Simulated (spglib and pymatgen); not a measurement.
Space group I4/mmm (No. 139); a = 5.345 Å, b = 5.345 Å, c = 18.126 Å, α = 90.00°, β = 90.00°, γ = 90.00°

```json
[
 {"atom": "Sr", "site": "2a", "symmetry": "4/mmm", "x": "0.0000", "y": "0.0000", "z": "0.0000"},
 {"atom": "Sr", "site": "8g", "symmetry": "2mm.", "x": "0.0000", "y": "0.5000", "z": "0.1505"},
 {"atom": "Ni", "site": "4e", "symmetry": "4mm", "x": "0.0000", "y": "0.0000", "z": "0.2438"},
 {"atom": "Bi", "site": "2b", "symmetry": "4/mmm", "x": "0.0000", "y": "0.0000", "z": "0.5000"},
 {"atom": "O", "site": "8f", "symmetry": "..2/m", "x": "0.2500", "y": "0.2500", "z": "0.2500"},
 {"atom": "O", "site": "4e", "symmetry": "4mm", "x": "0.0000", "y": "0.0000", "z": "0.1326"},
 {"atom": "O", "site": "4e", "symmetry": "4mm", "x": "0.0000", "y": "0.0000", "z": "0.3785"},
 {"atom": "O", "site": "4c", "symmetry": "mmm.", "x": "0.0000", "y": "0.5000", "z": "0.0000"}
]
```

**Question.** Decompose the zone-centre vibrations into irreducible representations and say which are IR or Raman active.

**Answer.** Point group 4/mmm, 18 atoms in the primitive cell, 54 modes. Γ = 4A1g + B1g + 5Eg + A1u + 9A2u + 2B1u + 3B2u + 12Eu. Acoustic: A2u + Eu. IR active: 8A2u + 11Eu. Raman active: 4A1g + B1g + 5Eg. Silent: A1u + 2B1u + 3B2u. (Labels as in phonopy's character tables, standard setting.)

The structure is the DFT-relaxed one (GGA, GGA+U or r2SCAN) of Materials Project entry mp-1189753. By spglib and pymatgen, symprec 0.01 Å.
